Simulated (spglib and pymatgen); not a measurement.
## LuTe3: a form to analyse

```cif
data_Lu4Te12
_chemical_formula_sum 'Lu4 Te12'
_space_group_name_H-M_alt 'Cmcm'
_space_group_IT_number 63
_space_group_name_Hall '-C 2c 2'
_cell_length_a 4.30193
_cell_length_b 25.86182
_cell_length_c 4.30665
_cell_angle_alpha 90.000
_cell_angle_beta 90.000
_cell_angle_gamma 90.000
loop_
_atom_site_label
_atom_site_type_symbol
_atom_site_symmetry_multiplicity
_atom_site_Wyckoff_symbol
_atom_site_fract_x
_atom_site_fract_y
_atom_site_fract_z
_atom_site_occupancy
Lu1 Lu 4 c 0.00000 0.17243 0.25000 1
Te1 Te 4 c 0.00000 0.07639 0.75000 1
Te2 Te 4 c 0.00000 0.57615 0.25000 1
Te3 Te 4 c 0.00000 0.29299 0.25000 1
```

**Question.** Which lines does a powder of this crystal give with Ag Kα radiation (λ = 0.560885 Å)?

**Answer.** Simulated powder pattern, Ag Kα, λ = 0.560885 Å (kinematic, ideal powder, no thermal factors, no anomalous dispersion; the 30 strongest lines at most, above 1 %, up to 2θ = 30°):

| 2θ (°) | I/Imax (%) | hkl |
|---|---|---|
| 2.49 | 21 | (020) |
| 4.97 | 11 | (040) |
| 9.95 | 41 | (080) |
| 10.65 | 24 | (111) |
| 11.22 | 100 | (131) |
| 11.49 | 10 | (170) |
| 12.27 | 50 | (151) |
| 12.45 | 18 | (081)+(0 10 0) |
| 13.48 | 16 | (190) |
| 13.71 | 34 | (171) |
| 14.53 | 11 | (0 10 1) |
| 14.95 | 6.2 | (0 12 0) |
| 14.97 | 29 | (002) |
| 14.98 | 29 | (200) |
| 17.34 | 13 | (1 11 1) |
| 18.01 | 18 | (082) |
| 18.02 | 18 | (280) |
| 19.53 | 11 | (281)+(2 10 0) |
| 20.19 | 11 | (192) |
| 20.93 | 8.1 | (2 10 1) |
| 21.24 | 22 | (202) |
| 21.36 | 6.2 | (0 16 1) |
| 21.55 | 6.2 | (1 15 1) |
| 23.50 | 16 | (282) |
| 23.79 | 11 | (1 17 1) |
| 24.07 | 12 | (133) |
| 24.09 | 12 | (331) |
| 24.59 | 7.2 | (153) |
| 24.61 | 7.2 | (351) |
| 26.19 | 6.7 | (2 16 1) |

Structure: Materials Project mp-1080689, relaxed with DFT. (spglib and pymatgen; tolerance 0.01 Å.)
